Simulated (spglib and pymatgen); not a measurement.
## FeTeAs: a form to analyse

```cif
data_As4Fe4Te4
_chemical_formula_sum 'Fe4 Te4 As4'
_space_group_name_H-M_alt 'P21/c'
_space_group_IT_number 14
_space_group_name_Hall '-P 2ybc'
_cell_length_a 6.19397
_cell_length_b 6.09569
_cell_length_c 6.22594
_cell_angle_alpha 90.000
_cell_angle_beta 114.081
_cell_angle_gamma 90.000
loop_
_atom_site_label
_atom_site_type_symbol
_atom_site_symmetry_multiplicity
_atom_site_Wyckoff_symbol
_atom_site_fract_x
_atom_site_fract_y
_atom_site_fract_z
_atom_site_occupancy
Fe1 Fe 4 e 0.71471 0.49072 0.20755 1
Te1 Te 4 e 0.15376 0.37131 0.36664 1
As1 As 4 e 0.64308 0.14794 0.33756 1
```

Q: List the strongest reflections for Cu Kα1 radiation (λ = 1.54056 Å).

A: Simulated powder pattern, Cu Kα1, λ = 1.54056 Å (kinematic, ideal powder, no thermal factors, no anomalous dispersion; the 30 strongest lines at most, above 1 %, up to 2θ = 90°):

```tsv
2θ (°)	d (Å)	I/Imax (%)	hkl
28.81	3.096	5.5	(-1 0 2)
30.22	2.955	23	(111)
31.45	2.842	17	(002)
31.62	2.827	22	(200)
32.53	2.751	6.5	(-2 1 1)
34.05	2.631	100	(-1 2 1)
34.40	2.605	16	(-2 0 2)
34.80	2.576	53	(012)
34.95	2.565	55	(210)
37.51	2.396	13	(-2 1 2)
40.91	2.204	8.6	(102)
45.78	1.980	7.6	(-2 2 2)
46.31	1.959	30	(-1 1 3)
46.55	1.949	30	(-3 1 1)
48.02	1.893	11	(-1 3 1)
52.51	1.741	37	(131)
53.49	1.712	7.4	(-1 2 3)
53.71	1.705	8.5	(-3 2 1)
54.26	1.689	18	(202)
54.92	1.670	16	(-3 1 3)
55.55	1.653	6.6	(032)
55.66	1.650	7.5	(230)
61.39	1.509	8.4	(-3 2 3)
61.77	1.501	5.0	(-2 1 4)
65.53	1.423	15	(123)
65.72	1.420	13	(321)
71.69	1.315	14	(-2 4 2)
74.41	1.274	5.0	(-4 1 4)
86.22	1.127	6.3	(-5 2 3)
86.87	1.120	5.7	(052)
```

The structure is the DFT-relaxed one (GGA, GGA+U or r2SCAN) of Materials Project entry mp-1102288. Worked out with spglib and pymatgen to 0.01 Å.
